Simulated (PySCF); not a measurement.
Gas-phase reaction: SnH₂F₂ + 2 F ⇌ SnF₄ + H₂

Method: PySCF energies (xtb for GFN2) plus ideal-gas RRHO corrections (1 bar). † marks an energy on the PBE0/def2-TZVP geometry and frequencies; other levels use their own. CCSD(T) freezes the core. Open shells (unrestricted): F (multiplicity 2, electronic degeneracy 6); the rest are closed-shell singlets. GFN2 has no spin-polarisation term. Spin-orbit splitting is ignored; it lowers the true energy and changes the entropy of F. B3LYP is the form with VWN-RPA correlation. Sn: scalar-relativistic def2 core potential, no spin-orbit coupling. SnH₂F₂: computed as isolated molecules; such fragments, hydroxides, amides, oligomers or adducts are transient or little studied in the gas. CCSD(T) isn't extrapolated to the basis-set limit; its ΔH°(298 K) is -667.3 kJ in def2-SVP and -719.5 kJ in def2-TZVPP. The harmonic model lacks anharmonicity and excited electronic states, which grow with temperature; levels with a mode under 35 cm⁻¹ are left out.

ΔH° and ΔS° at 298 K: B3LYP/def2-TZVP† -723 kJ, -158 J/K; BLYP/def2-TZVP† -756 kJ, -158 J/K; CCSD(T)/def2-SVP† -667 kJ, -158 J/K; GFN2-xTB -580 kJ, -133 J/K; HF/def2-TZVP† -470 kJ, -158 J/K; M06-2X/def2-TZVP† -760 kJ, -158 J/K.

**Question.** With the heat capacities included, give log10 K (1 bar) at 500, 600, 1400, 1600, 2500 K from B3LYP/def2-TZVP†, BLYP/def2-TZVP†, CCSD(T)/def2-SVP†, GFN2-xTB, HF/def2-TZVP†, M06-2X/def2-TZVP†.

**Answer.** 
| T (K) | B3LYP/def2-TZVP† | BLYP/def2-TZVP† | CCSD(T)/def2-SVP† | GFN2-xTB | HF/def2-TZVP† | M06-2X/def2-TZVP† |
|---|---|---|---|---|---|---|
| 500 | 67.3 | 70.7 | 61.5 | 53.7 | 40.9 | 71.2 |
| 600 | 54.8 | 57.6 | 49.9 | 43.6 | 32.7 | 58.0 |
| 1400 | 18.8 | 20.0 | 16.7 | 14.8 | 9.4 | 20.2 |
| 1600 | 15.4 | 16.5 | 13.6 | 12.1 | 7.2 | 16.7 |
| 2500 | 6.9 | 7.6 | 5.7 | 5.2 | 1.6 | 7.7 |
